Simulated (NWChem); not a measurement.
```tsv
	SMILES	formula	geometry optimised at
A	[NH]=[Cr](=[NH])([Cl])[Cl]	CrN2H2Cl2	PBE0/def2-SVP
B	CO[Si@H](N)F	CH6FNOSi	B3LYP/6-31G* (spherical d)
C	[F][Al]([Cl])[Br]	AlBrClF	PBE0/def2-SVP
D	Cl/C(=C/F)[SiH2]F	C2H3ClF2Si	PBE0/def2-SVP
```

**Question.** Rank by dipole moment, lowest first, as NWChem gives it at TPSS/3-21G. Flexible species stand in one conformer each, which need not be the lowest.

**Answer.** C (0.70 D), D (1.93 D), B (2.67 D), A (5.42 D)
